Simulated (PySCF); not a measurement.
Gas-phase reaction: 2 HBNH + B₂H₆ = 2 NH₃ + 4 BH

Energies from PySCF, thermal terms from the rigid-rotor harmonic-oscillator model, ideal gas at 1 bar. † marks an energy on the PBE0/def2-TZVP geometry and frequencies; other levels use their own. MP2 and CCSD(T) freeze the core. All species are closed-shell singlets. HBNH: computed as isolated molecules; such fragments, hydroxides, amides, oligomers or adducts are transient or little studied in the gas. MP2 isn't extrapolated to the basis-set limit; its ΔH°(298 K) is 1694.6 kJ in def2-SVP and 1638.3 kJ in def2-TZVPP. CCSD(T) isn't extrapolated to the basis-set limit; its ΔH°(298 K) is 1551.5 kJ in def2-SVP and 1500.7 kJ in def2-TZVPP. The harmonic model lacks anharmonicity and excited electronic states, which grow with temperature; levels with a mode under 35 cm⁻¹ are left out.

```
level                ΔE electronic, kJ  ΔH°(298 K), kJ  ΔS°(298 K), J/K  ΔG°(2000 K), kJ
-------------------  -----------------  --------------  ---------------  ---------------
CCSD(T)/def2-SVP†                 1590            1551              420              724
CCSD(T)/def2-TZVPP†               1540            1501              420              673
M06-2X/def2-TZVP†                 1653            1614              420              786
MP2/def2-TZVPP†                   1677            1638              420              811
PBE/def2-SVP                      1790            1752              420              928
PBE0/def2-QZVP†                   1696            1657              420              829
PBE0/def2-SVP†                    1763            1724              420              897
ωB97M-V/def2-TZVP†                1630            1592              420              764
```
ΔH° is lowest at CCSD(T)/def2-TZVPP† and highest at PBE/def2-SVP. No reference value is set beside these.
